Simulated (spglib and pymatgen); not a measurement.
Film: Ta3Ge, I-4 (No. 82), a = b = 10.3598 Å, c = 5.1628 Å, α = β = γ = 90.00°.

Substrate: InP, F-43m (No. 216), a = b = c = 5.9039 Å, α = β = γ = 90.00°; face (001).

Q: How well do low-index faces of Ta3Ge match InP (001)? Give a small common cell within about 3 % in length and 1 % in angle.

A: Several could match; the one computed here: lattice matching after Zur and McGill, cells up to 250 Å², about 3 % in length and 1 % in angle, strain as put on the film; geometry alone, chemistry at the interface ignored.

```csv
film face,film meshes,substrate meshes,area (Å²),side 1 (Å),side 2 (Å),angle (°),strain 1 (%),strain 2 (%)
(001),2,13,226.6,15.05,15.05,90.0,+2.7,+2.7
(100),4,13,226.6,15.05,15.05,90.0,+2.9,+2.9
(110),6,13,226.6,15.05,15.05,90.0,+2.7,-2.8
(101),none,–,–,–,–,–,–,–
```

InP: Coordinates from mp-20351 of the Materials Project (computed, not measured).

Structure: Materials Project mp-17728, relaxed with DFT. (spglib and pymatgen; tolerance 0.01 Å.)
